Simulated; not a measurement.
# Na3Be (built on the sites of a database entry of CaTl3): following an unstable mode, part 2 of 2

Which phase does Na3Be (built on the sites of a database entry of CaTl3) fall into along its unstable mode, and how much energy does it gain?

DFT LDA, scalar-relativistic, plane waves, norm-conserving pseudopotentials.

So far, highest frequency on the path or at a solved wavevector (cm⁻¹): step 2 (phonons on a q mesh) 220. Also lowest frequency on the path (cm⁻¹): step 2 -24.4.

The structure was built from a prototype and need not be the compound's stable phase.

## (6) Relaxing from the distorted cell

Starting from the lowest point found, all atoms and the cell are let go, so that strain and other modes of the same symmetry can join in.

Contents of input.yaml:

```yaml
crystal:
  lattice:
    - [4.5703379561, 4.5703379561, 0.0]
    - [4.5703379561, 0.0, 4.5703379561]
    - [4.5703379561, 0.0, -4.5703379561]
  atoms:
    - { symbol: Be, position: [0.0, 0.5, 0.5] }
    - { symbol: Be, position: [0.0, 0.0, 0.0] }
    - { symbol: Na, position: [0.4783396873, 0.0216603127, 0.5] }
    - { symbol: Na, position: [0.5216603127, 0.4783396873, 0.0] }
    - { symbol: Na, position: [0.0, 0.9783396873, 0.5] }
    - { symbol: Na, position: [0.0, 0.5216603127, 0.0] }
    - { symbol: Na, position: [0.5216603127, 0.5, 0.5] }
    - { symbol: Na, position: [0.4783396873, 0.0, 0.0] }
kpoints:
  mp_grid: { grid: [8, 8, 8] }
hamiltonian:
  xc: lda
  pseudopotentials: { kind: nc }
scf:
  occupations: { method: methfessel_paxton, width: 0.2 }
output:
  forces: true
  stress: true
  eigenvalues: true
relax:
  adjacent_minimum: "off"
  f_tol: 0.002
  max_steps: 120
  cell: { stress_tol: 0.03 }
```

On the command line:

```console
> dft run input.yaml --threads 8 --pin off --max-ram 14336MiB --backend cpu --events-out ev --progress --plain --runs-dir out
```

Numbers of over 12 decimals in the logs are rounded to 6 here.

The program printed:

```text
[...]
Crystal: 8 atoms, lattice volume = 190.930 Å³
Basis set: ecut = 1197.300995 eV, 18053 PW (Γ)
Bands: 39, of which v1, the nominal top of the filled ones, is band 31 counted from 1 (30 counted from 0)
Symmetry: 12 space group operations
[...]
k-points: 65 of 512
[...]
SCF iter   1: F=—  HF=-8195.850899 eV  |F-HF|=—  |Δ(HF+E_count)|=         —  Δρ=1.23e-2  dr2=1.88e-1  ethr=3.10e-3  ⟨swp⟩=9.8  Hψ=12235  notcnv=0
[...]
SCF iter   7: F=-8195.792652 eV  HF=-8195.792652 eV  |F-HF|=1.55e-8  |Δ(HF+E_count)|=   1.23e-7  S|Δr|=    0.00e0  Δρ=3.32e-6  dr2=3.75e-8  ethr=1.61e-10  ⟨swp⟩=11.7  Hψ=12735  notcnv=0
SCF 1 converged in 7 iterations: F = -8195.792652 eV  dr2 = 3.75e-8
relax step   1: F+E_penalty+E_count = -8195.79265165 eV  Δ(F+E_penalty+E_count) = +0.000e0 eV  max|allowed force component| = 1.929e-3 eV/Å  Δτ_max = 0.0000 Å  P = +0.025 GPa  Ω = 190.930 Å³  (7 SCF iters, dr2 threshold 1.00e-7 eV, accepted)
Crystal: 8 atoms, lattice volume = 191.083 Å³
Basis set: ecut = 1197.300995 eV, 18023 PW (Γ)
[...]
iter 1 solved again at ethr=1.62e-7 eV; its pass at ethr=3.10e-3 eV (dr2=1.01e-4 eV) is discarded
[...]
SCF iter   4: F=-8195.792954 eV  HF=-8195.792954 eV  |F-HF|=1.13e-9  |Δ(HF+E_count)|=   1.04e-8  S|Δr|=    0.00e0  Δρ=2.26e-6  dr2=5.30e-9  ethr=2.23e-11  ⟨swp⟩=6.0  Hψ=9938  notcnv=0
SCF 2 converged in 4 iterations: F = -8195.792954 eV  dr2 = 5.30e-9
relax step   2: F+E_penalty+E_count = -8195.79295360 eV  Δ(F+E_penalty+E_count) = -3.020e-4 eV  max|allowed force component| = 2.422e-3 eV/Å  Δτ_max = 0.0024 Å  P = +0.013 GPa  Ω = 191.083 Å³  energy of the carried Pulay correction = -7.963e-6 eV  (4 SCF iters, dr2 threshold 1.38e-8 eV, accepted)
Crystal: 8 atoms, lattice volume = 191.359 Å³
Basis set: ecut = 1197.300995 eV, 18035 PW (Γ)
[...]
SCF iter   5: F=-8195.793782 eV  HF=-8195.793782 eV  |F-HF|=1.32e-9  |Δ(HF+E_count)|=   1.04e-8  S|Δr|=    0.00e0  Δρ=1.69e-6  dr2=4.33e-9  ethr=1.19e-11  ⟨swp⟩=7.1  Hψ=10906  notcnv=0
SCF 3 converged in 5 iterations: F = -8195.793782 eV  dr2 = 4.33e-9
relax step   3: F+E_penalty+E_count = -8195.79378164 eV  Δ(F+E_penalty+E_count) = -8.280e-4 eV  max|allowed force component| = 3.604e-3 eV/Å  Δτ_max = 0.0230 Å  P = +0.005 GPa  Ω = 191.359 Å³  energy of the carried Pulay correction = -2.294e-5 eV  (5 SCF iters, dr2 threshold 7.39e-9 eV, accepted)
[...]
relax step   4: F+E_penalty+E_count = -8195.79485147 eV  Δ(F+E_penalty+E_count) = -1.070e-3 eV  max|allowed force component| = 2.819e-3 eV/Å  Δτ_max = 0.0526 Å  P = -0.001 GPa  Ω = 191.967 Å³  energy of the carried Pulay correction = -5.441e-5 eV  (7 SCF iters, dr2 threshold 8.12e-10 eV, accepted)
[...]
relax step   5: F+E_penalty+E_count = -8195.79474148 eV  Δ(F+E_penalty+E_count) = +1.100e-4 eV  max|allowed force component| = 3.249e-3 eV/Å  Δτ_max = 0.0640 Å  P = +0.014 GPa  Ω = 192.680 Å³  energy of the carried Pulay correction = -9.074e-5 eV  (7 SCF iters, dr2 threshold 5.57e-9 eV, rejected (line search))
[...]
relax step   6: F+E_penalty+E_count = -8195.79514369 eV  Δ(F+E_penalty+E_count) = -2.922e-4 eV  max|allowed force component| = 8.251e-4 eV/Å  Δτ_max = 0.0235 Å  P = -0.008 GPa  Ω = 192.343 Å³  energy of the carried Pulay correction = -7.318e-5 eV  (8 SCF iters, accepted)
[...]
relax step   7: F+E_penalty+E_count = -8195.79516318 eV  Δ(F+E_penalty+E_count) = -1.949e-5 eV  max|allowed force component| = 2.206e-4 eV/Å  Δτ_max = 0.0084 Å  P = +0.004 GPa  Ω = 192.324 Å³  energy of the carried Pulay correction = -7.230e-5 eV  (7 SCF iters, accepted)
[...]
relax step   8: F+E_penalty+E_count = -8195.79516465 eV  Δ(F+E_penalty+E_count) = -1.466e-6 eV  max|allowed force component| = 1.691e-5 eV/Å  Δτ_max = 0.0023 Å  P = -0.000 GPa  Ω = 192.343 Å³  energy of the carried Pulay correction = -7.321e-5 eV  (6 SCF iters, accepted)
[...]
SCF iter   1: F=—  HF=-8195.795068 eV  |F-HF|=—  |Δ(HF+E_count)|=         —  Δρ=1.70e-5  dr2=2.37e-8  ethr=3.38e-7  ⟨swp⟩=3.2  Hψ=18326  notcnv=0
eigensolver tolerance schedule: the retry pair's looser diagonalisation over-reported the residual by 8817.56 of it (diagonalisation noise at 24.49 of the residual, at the tolerance the schedule requests for it); recorded, not acted on — ethr = c·dr2/N_el stays at c = 1.0e-1
SCF iter   2: F=—  HF=-8195.795256 eV  |F-HF|=—  |Δ(HF+E_count)|=   1.88e-4  S|Δr|=    0.00e0  Δρ=8.31e-6  dr2=6.01e-9  ethr=3.83e-11  ⟨swp⟩=3.3  Hψ=5943  notcnv=0
[...]
SCF iter   4: F=-8195.795256 eV  HF=-8195.795256 eV  |F-HF|=1.46e-11  |Δ(HF+E_count)|=   1.04e-9  S|Δr|=    0.00e0  Δρ=1.77e-7  dr2=1.37e-11  ethr=1.00e-12  ⟨swp⟩=7.9  Hψ=14379  notcnv=0
SCF 9 converged in 4 iterations: F = -8195.795256 eV  dr2 = 1.37e-11
relax step   9: F+E_penalty+E_count = -8195.79525597 eV  Δ(F+E_penalty+E_count) = -9.132e-5 eV  max|allowed force component| = 1.292e-5 eV/Å  Δτ_max = 0.0000 Å  P = +0.001 GPa  Ω = 192.343 Å³  stress off target by 1.26e-3 GPa  SCF on the basis re-selected at this cell (its energy is not comparable with the rows above)  (4 SCF iters)
basis re-selected at this cell: Δ(F+E_penalty+E_count) = -9.132e-5 eV, ΔP = +0.001 GPa vs the last step (what re-selecting the basis moved, of the pressure what is left beyond the Pulay correction that the steps carried, after the strain that the cell walked since its last selection, with what the two solves' SCF thresholds leave and, on support functions, any second-order correction that the steps lacked; it is no m [...]
SCF converged after 4 iterations
[...]
Free energy (F): -8195.795256 eV
[...]
Internal energy: -8195.799502 eV  (E = F + TS)
E sigma→0 (E₀):  -8195.796317 eV
Entropy (-TS):   0.004246 eV (0.531 meV/atom)
Fermi energy:    2.850796 eV
[...]
--- Forces (eV/Å), atoms counted from 1 ---
  atom   1  Be    -0.00000000    -0.00000000     0.00000000
  atom   2  Be     0.00000000     0.00000000     0.00000000
  atom   3  Na     0.00000000    -0.00001292     0.00001292
  atom   4  Na    -0.00000000     0.00001292    -0.00001292
  atom   5  Na    -0.00001292    -0.00000000    -0.00001292
  atom   6  Na     0.00001292     0.00000000     0.00001292
  atom   7  Na     0.00001292     0.00001292    -0.00000000
  atom   8  Na    -0.00001292    -0.00001292     0.00000000
  max |Σ_I F_I| component: 3.33e-18 eV/Å
--- Stress (GPa, compression-positive) ---
        0.000983       0.000273       0.000273
        0.000273       0.000983      -0.000273
        0.000273      -0.000273       0.000983
  P = ⅓ Tr σ = 0.0010 GPa (0.010 kbar)
--- Band table (eV; the first three rows and the last of 65) ---
  k-point 0: bands = [... 27 lower, 1.2063, 2.6157, 2.6157, 2.6961, 3.7969, 4.0201, 4.0410, 4.0410, ... 4 higher]
  k-point 1: bands = [... 27 lower, 1.0349, 2.5963, 2.5963, 2.6263, 3.4483, 3.5922, 3.8478, 3.8478, ... 4 higher]
  k-point 2: bands = [... 27 lower, 0.5712, 2.3738, 2.5800, 2.5800, 2.9284, 3.4544, 3.4544, 3.8253, ... 4 higher]
  k-point 64: bands = [... 27 lower, -0.2087, 0.5655, 1.6756, 1.9488, 3.5684, 4.1103, 4.1405, 4.8964, ... 4 higher]
--- Relaxed structure (8 steps of the walk, 7 accepted, 1 SCFs on fresh bases) ---
  F+E_penalty+E_count = -8195.79525597 eV   max|allowed force component| = 1.292e-5 eV/Å   (the final SCF, on the basis selected at the relaxed cell)
  cell:  # Å, volume = 192.3431 Å³
    - [4.616294, 4.616294, -6.938893903907228e-18]
    - [4.616294, -6.938893903907228e-18, 4.616294]
    - [4.547392, 0.068903, -4.547392]
  atoms:
    - { symbol: Be, position: [1.9651164376299768e-19, 0.5, 0.5] }
    - { symbol: Be, position: [1.838500110379764e-19, -1.0082097379501889e-19, -1.9571130207268459e-19] }
    - { symbol: Na, position: [0.461689, 0.038311, 0.5] }
    - { symbol: Na, position: [0.538311, 0.461689, 2.7755575615628914e-17] }
    - { symbol: Na, position: [8.673617379884035e-19, 0.961689, 0.500000] }
    - { symbol: Na, position: [0.0, 0.538311, 0.0] }
    - { symbol: Na, position: [0.538311, 0.500000, 0.500000] }
    - { symbol: Na, position: [0.461689, 6.536696250762241e-19, -6.73783385866059e-19] }
```

Run time: 88 s. Hardware: 8 threads of Arm Neoverse V2, shared host; peak memory 2.3 GiB.

Step by step:

```
step  energy less that of the first step (eV)  largest force component (eV/Å)  pressure (GPa)  volume (Å³)
   1                                   0.0000                          0.0019            0.02       190.93
   2                                  -0.0003                          0.0024            0.01       191.08
   3                                  -0.0011                          0.0036            0.00       191.36
   4                                  -0.0022                          0.0028            0.00       191.97
   5                                  -0.0021                          0.0032            0.01       192.68
   6                                  -0.0025                          0.0008           -0.01       192.34
   7                                  -0.0025                          0.0002            0.00       192.32
   8                                  -0.0025                          0.0000            0.00       192.34
  9*                                  -0.0026                          0.0000            0.00       192.34
```

Relaxation steps marked * repeat the geometry before them on a plane-wave basis chosen anew for their cell, so energy and pressure can jump there. Relaxation step 5 was tried and not accepted.

The run keeps the 12 symmetry operations that it works with, so distortions that break them were not tested.

```
conventional cell, symmetrised  before   after  change
                         a (Å)   6.463   6.528  +1.0 %
                         b (Å)   6.463   6.528  +1.0 %
                         c (Å)  15.832  15.633  -1.3 %
              volume (Å³/atom)   23.87   24.04  +0.7 %
```

The atoms that moved most (Å, as changes of fractional coordinates times the final cell):

```
atom      dx      dy      dz  length
 Na7   0.077   0.077   0.000   0.109
 Na6   0.077   0.000   0.077   0.109
 Na4   0.000   0.077  -0.077   0.109
 Na8  -0.077  -0.077   0.000   0.109
 Na3   0.000  -0.077   0.077   0.109
 Na5  -0.077   0.000  -0.077   0.109
```

Numbers from this step:

- pressure: 9.83e-4 GPa
- volume per atom: 24.04 Å³

The distorted start has space group R-3c; the relaxation ends in R-3c.

## (7) The new phase in its own primitive cell

The relaxed structure is symmetrised, reduced to its primitive cell and relaxed tightly, as its phonons need.

Contents of input.yaml:

```yaml
crystal:
  lattice:
    - [3.2642129802, 1.8845942428, 5.2110944346]
    - [-3.2642129802, 1.8845942428, 5.2110944346]
    - [0.0, -3.7691884856, 5.2110944346]
  atoms:
    - { symbol: Be, position: [0.25, 0.25, 0.25] }
    - { symbol: Be, position: [0.75, 0.75, 0.75] }
    - { symbol: Na, position: [0.25, 0.7116888241, 0.7883111759] }
    - { symbol: Na, position: [0.75, 0.2883111759, 0.2116888241] }
    - { symbol: Na, position: [0.7116888241, 0.7883111759, 0.25] }
    - { symbol: Na, position: [0.2883111759, 0.2116888241, 0.75] }
    - { symbol: Na, position: [0.7883111759, 0.25, 0.7116888241] }
    - { symbol: Na, position: [0.2116888241, 0.75, 0.2883111759] }
kpoints:
  mp_grid: { grid: [9, 9, 9] }
hamiltonian:
  xc: lda
  pseudopotentials: { kind: nc }
scf:
  occupations: { method: methfessel_paxton, width: 0.2 }
output:
  forces: true
  stress: true
  eigenvalues: true
relax:
  adjacent_minimum: "off"
  f_tol: 0.001
  max_steps: 60
  cell: { stress_tol: 0.01 }
```

The program printed:

```text
[...]
Crystal: 8 atoms, lattice volume = 192.343 Å³
Basis set: ecut = 1197.300995 eV, 18089 PW (Γ)
Bands: 39, of which v1, the nominal top of the filled ones, is band 31 counted from 1 (30 counted from 0)
Symmetry: 12 space group operations
[...]
k-points: 85 of 729
[...]
atoms:
    - { symbol: Be, position: [0.250000, 0.250000, 0.25] }
    - { symbol: Be, position: [0.750000, 0.750000, 0.750000] }
    - { symbol: Na, position: [0.250000, 0.711728, 0.788272] }
    - { symbol: Na, position: [0.75, 0.288272, 0.211728] }
    - { symbol: Na, position: [0.711728, 0.788272, 0.25] }
    - { symbol: Na, position: [0.288272, 0.211728, 0.75] }
    - { symbol: Na, position: [0.788272, 0.250000, 0.711728] }
    - { symbol: Na, position: [0.211728, 0.75, 0.288272] }
[key lines of the parts left out:]
SCF converged after 8 iterations
Free energy (F): -8195.793368 eV
Fermi energy:    2.832485 eV
P = ⅓ Tr σ = 0.0056 GPa (0.056 kbar)
```

The job ended after 41 s (8 threads; peak memory 2.6 GiB).

Little changed from the start: no atom moved by 0.005 Å and no cell edge by 0.1 %.

This step gave:

* pressure: 0.005584 GPa
* volume per atom: 24.06 Å³

The largest force component left is 0.025 meV/Å and the pressure is 0.006 GPa, within the tolerances set. The cell now holds 24.06 Å³/atom.

## (8) Modes of the new phase, k-mesh 9×9×9

A relaxed structure may still be a saddle point, so its zone-centre modes are computed. No field response is asked, since the mesh shows no gap.

Contents of input.yaml:

```yaml
crystal:
  lattice:
    - [3.2647677493, 1.8849145389, 5.2119603352]
    - [-3.2647677493, 1.8849145389, 5.2119603352]
    - [0.0, -3.7698290778, 5.2119603352]
  atoms:
    - { symbol: Be, position: [0.25, 0.25, 0.25] }
    - { symbol: Be, position: [0.75, 0.75, 0.75] }
    - { symbol: Na, position: [0.25, 0.7117279369, 0.7882720631] }
    - { symbol: Na, position: [0.75, 0.2882720631, 0.2117279369] }
    - { symbol: Na, position: [0.7117279369, 0.7882720631, 0.25] }
    - { symbol: Na, position: [0.2882720631, 0.2117279369, 0.75] }
    - { symbol: Na, position: [0.7882720631, 0.25, 0.7117279369] }
    - { symbol: Na, position: [0.2117279369, 0.75, 0.2882720631] }
kpoints:
  mp_grid: { grid: [9, 9, 9] }
hamiltonian:
  xc: lda
  pseudopotentials: { kind: nc }
scf:
  occupations: { method: methfessel_paxton, width: 0.2 }
output:
  eigenvalues: true
phonons:
  method: dfpt
```

The program printed:

```text
Engine: dft, aarch64-unknown-linux-gnu
Pseudopotentials: kind: nc
Pseudopotential: Be, nc, valence charge 4, recommended cutoff 1197.300995 eV (normal), Be.nc.paw (PseudoDojo's, or run here from an input of PseudoDojo's: the run reads no file of this project's for it)
Pseudopotential: Na, nc, valence charge 9, recommended cutoff 1197.300995 eV (normal), Na.nc.paw (PseudoDojo's, or run here from an input of PseudoDojo's: the run reads no file of this project's for it)
Functional definition: SPW92
  exchange = slater_x
  correlation = pw_c
Crystal: 8 atoms, lattice volume = 192.440 Å³
Basis set: ecut = 1197.300995 eV, 18089 PW (Γ), exchange–correlation on 160×160×160 points (8 copies of the dense FFT grid, shifted against one another)
Bands: 39, of which v1, the nominal top of the filled ones, is band 31 counted from 1 (30 counted from 0)
Symmetry: 12 space group operations
k-points: 365 of 729 (irreducible under 1 space group operation, time reversal used)
Non-local potential: Be, projectors of the file, l = 0: 2, l = 1: 2
Non-local potential: Na, projectors of the file, l = 0: 2, l = 1: 2
Initial density: superposition of atomic densities (chi_scale 0.1, normalization cell, long waves kept (reshape's long-wave potential 0.00 eV rms))
Initial wavefunctions: pseudopotential atomic-orbital guess
Functional: x = slater, c = lda
SCF iter   1: F=—  HF=-8195.853570 eV  |F-HF|=—  |Δ(HF+E_count)|=         —  Δρ=1.22e-2  dr2=2.00e-1  ethr=3.10e-3  ⟨swp⟩=10.4  Hψ=69976  notcnv=0
preconditioner: auto → Kerker (q_TF=auto, 2.259 Å⁻¹)  [metal: Δε(μ)=0.022 eV  Ē_g=4.178 eV  σ=0.200 eV  W_gap=0.09  n_scr=32 (ndim 8)  ℏωp=8.5 eV  f_vac=0.000  D(μ)=3.50/eV (n_scr^D=14)]
SCF iter   2: F=—  HF=-8195.822897 eV  |F-HF|=—  |Δ(HF+E_count)|=   3.07e-2  S|Δr|=    0.00e0  Δρ=6.81e-3  dr2=1.07e-1  ethr=3.22e-4  ⟨swp⟩=1.0  Hψ=17164  notcnv=0  defer=2
SCF iter   3: F=—  HF=-8195.793518 eV  |F-HF|=—  |Δ(HF+E_count)|=   2.94e-2  S|Δr|=    0.00e0  Δρ=1.62e-3  dr2=2.07e-3  ethr=1.72e-4  ⟨swp⟩=2.0  Hψ=24911  notcnv=0  defer=2
SCF iter   4: F=—  HF=-8195.792979 eV  |F-HF|=—  |Δ(HF+E_count)|=   5.39e-4  S|Δr|=    0.00e0  Δρ=1.90e-4  dr2=1.18e-4  ethr=3.35e-6  ⟨swp⟩=2.0  Hψ=23842  notcnv=0  defer=2
SCF iter   5: F=—  HF=-8195.792955 eV  |F-HF|=—  |Δ(HF+E_count)|=   2.39e-5  S|Δr|=    0.00e0  Δρ=6.75e-5  dr2=9.38e-6  ethr=1.90e-7  ⟨swp⟩=2.7  Hψ=20327  notcnv=0  defer=2
SCF iter   6: F=—  HF=-8195.792965 eV  |F-HF|=—  |Δ(HF+E_count)|=   9.73e-6  S|Δr|=    0.00e0  Δρ=2.08e-5  dr2=7.49e-7  ethr=1.51e-8  ⟨swp⟩=2.1  Hψ=16050  notcnv=0  defer=2
SCF iter   7: F=—  HF=-8195.793368 eV  |F-HF|=—  |Δ(HF+E_count)|=   4.03e-4  S|Δr|=    0.00e0  Δρ=3.61e-6  dr2=4.58e-8  ethr=1.21e-9  ⟨swp⟩=2.2  Hψ=18189  notcnv=0  defer=2
SCF iter   8: F=—  HF=-8195.793368 eV  |F-HF|=—  |Δ(HF+E_count)|=   7.33e-9  S|Δr|=    0.00e0  Δρ=1.19e-6  dr2=6.80e-9  ethr=7.38e-11  ⟨swp⟩=2.0  Hψ=16611  notcnv=0  defer=2
SCF iter   9: F=—  HF=-8195.793368 eV  |F-HF|=—  |Δ(HF+E_count)|=   1.13e-9  S|Δr|=    0.00e0  Δρ=2.69e-7  dr2=1.18e-10  ethr=1.10e-11  ⟨swp⟩=2.0  Hψ=14779  notcnv=0  defer=2
SCF iter  10: F=-8195.793368 eV  HF=-8195.793368 eV  |F-HF|=1.64e-11  |Δ(HF+E_count)|=  1.09e-11  S|Δr|=    0.00e0  Δρ=5.95e-8  dr2=8.24e-12  ethr=1.00e-12  ⟨swp⟩=12.8  Hψ=77386  notcnv=0
SCF 1 converged in 10 iterations: F = -8195.793368 eV  dr2 = 8.24e-12
DFPT response loops at Γ: preconditioner auto → Kerker (q_TF=auto, 2.259 Å⁻¹) (partly filled bands, converged f_vac=0.000); β = 1.00, the filter's whole step (`scf.mixing.beta` (0.50) is not read by the response loops under this deck's `scf.mixing.preconditioner`; to damp them name `kerker` or `kerker_dos`, under which they read `scf.mixing.beta`, and type it under 1.00, their step now; both keys bind the ground state too); Broyden in place of MSR1
the run's response loops start from zero, take more passes and end by a threshold: the memory limit or budget leaves too little room for the subspace of the ground state's own states beside the solves, or none could be made (phonons.method)
```

It took 9.8 min on 8 threads; peak memory 12 GiB.

The run was cut off at the time limit after its SCF cycle had converged; no result of it is taken.

The program's message: “Warning: RAYON_NUM_THREADS=8”

## (9) Results

```json
{"unstable mode of the parent": "q = (-0.5, -0.5, -0.5), 24i cm⁻¹", "depth at the lowest point sampled": "0.277 meV/atom", "largest atomic shift at that point": "0.14 Å", "space group reached (within 0.01 Å)": "R-3c", "energy gained over the parent (first relaxation, on the mesh of the frozen mode)": "0.608 meV/atom", "volume per atom, phase reached": "24.1 Å³"}
```

What this shows: Along this mode the structure falls into R-3c, 0.608 meV/atom below the parent. At the parent's cell the well is 0.277 meV/atom deep on the steps tried, with its lowest point at a shift of 0.14 Å. Relaxing atoms and cell changes the gain by +0.33 meV/atom against the lowest step (energies at zero smearing). The modes of the phase reached were not computed on this path. How so shallow a well moves with the k mesh was not tested. Of the 2 patterns followed to their end from this parent, this one ends 0.665 meV/atom above the lowest, I4/mcm. Another end point lies within 1 meV/atom; how such a difference moves with mesh and cutoff was not tested. Each path keeps the symmetry of its pattern, so a lower phase may lie along a pattern not tried. With no gap, or one that is small against the smearing, the frequencies hang on the k mesh and the smearing, most of all near Kohn anomalies. The phonon runs are without spin polarisation, although the cell has an odd electron count. A phonon run warned that its eigensolver left some bands unconverged in a pass. The starting cell was built on a prototype and not taken from a measurement, so the phase need not exist.

[Logs are printed without paths, hosts, clocks, repeated set-up lines and the standing remarks that a program may print on its own settings, such as how far it seeks lower states.]

[Hosts, paths, dates, database ids (printed as entryN), source tags and the programs' standing remarks are cut or masked in the printed files.]
